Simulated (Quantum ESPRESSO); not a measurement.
NaInH8(NF3)2, space group I4/mmm (No. 139):

```yaml
crystal:
  lattice:
    - [0.00000, 4.42753, 4.29602]
    - [4.42753, 0.00000, 4.29602]
    - [4.42753, 4.42753, 0.00000]
  atoms:
    - { symbol: Na, position: [0.00000, 0.00000, 0.00000] }
    - { symbol: In, position: [0.50000, 0.50000, 0.50000] }
    - { symbol: H, position: [0.18074, 0.18074, 0.45332] }
    - { symbol: H, position: [0.81926, 0.81926, 0.54668] }
    - { symbol: H, position: [0.81480, 0.54668, 0.81926] }
    - { symbol: H, position: [0.18520, 0.45332, 0.18074] }
    - { symbol: H, position: [0.18074, 0.18074, 0.18520] }
    - { symbol: H, position: [0.81926, 0.81926, 0.81480] }
    - { symbol: H, position: [0.54668, 0.81480, 0.81926] }
    - { symbol: H, position: [0.45332, 0.18520, 0.18074] }
    - { symbol: N, position: [0.25000, 0.25000, 0.25000] }
    - { symbol: N, position: [0.75000, 0.75000, 0.75000] }
    - { symbol: F, position: [0.25673, 0.25673, 0.74327] }
    - { symbol: F, position: [0.74327, 0.74327, 0.25673] }
    - { symbol: F, position: [0.73996, 0.26004, 0.26004] }
    - { symbol: F, position: [0.26004, 0.73996, 0.73996] }
    - { symbol: F, position: [0.26004, 0.73996, 0.26004] }
    - { symbol: F, position: [0.73996, 0.26004, 0.73996] }
```
The cell was made here from a computed Materials Project entry: strained by -2 % along the cube axis and by +1 % across it, atoms relaxed (PBE without dispersion, pw.x of a modified build of Quantum ESPRESSO, symmetry kept). The parent is NaInH8(NF3)2 in Fm-3m; whether this form has been observed was not checked. Stability against distortions was not tested.

```tsv
site	Wyckoff letter	site symmetry
Na	a	4/mmm
In	b	4/mmm
H	n	m
N	d	-4m2
F1	e	4mm
F2	h	m2m
```

Cores are frozen. Against all-electron runs on small test molecules, this scheme's |Vzz| missed by −17 % on In, −3 to +1 % on H, −6 to +4 % (−29 % in KF) on F. Na had no test against all-electron runs. Spin–orbit coupling is left out, a limit on In.

Where does symmetry force the field gradient to vanish or to be axial, and what does the PAW reconstruction of the field gradient on a scalar-relativistic PBE ground state (Quantum ESPRESSO, JTH datasets) give?


| site | by symmetry | Vzz (a.u.) | η_Q |
|---|---|---|---|
| Na | axial, η = 0 (an axis of order 3 or more) | -0.063 | 0.00 |
| In | axial, η = 0 (an axis of order 3 or more) | -0.229 | 0.00 |
| H | η is free | 0.317 | 0.01 |
| N | axial, η = 0 (an axis of order 3 or more) | under 0.02 | – |
| F1 | axial, η = 0 (an axis of order 3 or more) | 0.842 | 0.00 |
| F2 | η is free | 0.829 | 0.04 |
